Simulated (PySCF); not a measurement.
Gas-phase reaction: 2 InH3 + 4 Cl + O2 → 2 InHCl2 + 2 H2O

Energies from PySCF (xtb for GFN2), thermal terms from the rigid-rotor harmonic-oscillator model, ideal gas at 1 bar. † marks an energy on the PBE0/def2-TZVP geometry and frequencies; other levels use their own. MP2 and CCSD(T) freeze the core. Open shells (unrestricted): Cl (multiplicity 2, electronic degeneracy 6), O2 (multiplicity 3); the rest are closed-shell singlets. GFN2 has no spin-polarisation term. Spin-orbit splitting is ignored; it lowers the true energy and changes the entropy of Cl. B3LYP is the form with VWN-RPA correlation. In: scalar-relativistic def2 core potential, no spin-orbit coupling. InH3, InHCl2: computed as isolated molecules; such fragments, hydroxides, amides, oligomers or adducts are transient or little studied in the gas. MP2 isn't extrapolated to the basis-set limit; its ΔH°(298 K) is -1660.2 kJ in def2-SVP and -1816.0 kJ in def2-TZVPP. CCSD(T) isn't extrapolated to the basis-set limit; its ΔH°(298 K) is -1582.7 kJ in def2-SVP and -1707.5 kJ in def2-TZVPP. The harmonic model lacks anharmonicity and excited electronic states, which grow with temperature; levels with a mode under 35 cm⁻¹ are left out. Soft modes under 120 cm⁻¹ make the harmonic entropy rough for InHCl2.

```tsv
level	ΔE electronic, kJ	ΔH°(298 K), kJ	ΔS°(298 K), J/K	ΔG°(2000 K), kJ
B3LYP/def2-TZVP†	-1703	-1651	-332	-958
CCSD(T)/def2-SVP†	-1635	-1583	-332	-890
GFN2-xTB	-2008	-1957	-324	-1278
MP2/def2-TZVPP†	-1869	-1816	-332	-1123
PBE/def2-TZVP†	-1763	-1710	-332	-1017
PBE0/def2-QZVP†	-1786	-1733	-332	-1040
PBE0/def2-TZVP	-1762	-1709	-332	-1016
r2SCAN/def2-TZVP†	-1769	-1716	-332	-1023
LDA/def2-TZVP†	-1960	-1907	-332	-1214
```
ΔH° is lowest at GFN2-xTB and highest at CCSD(T)/def2-SVP†. No reference value is set beside these.
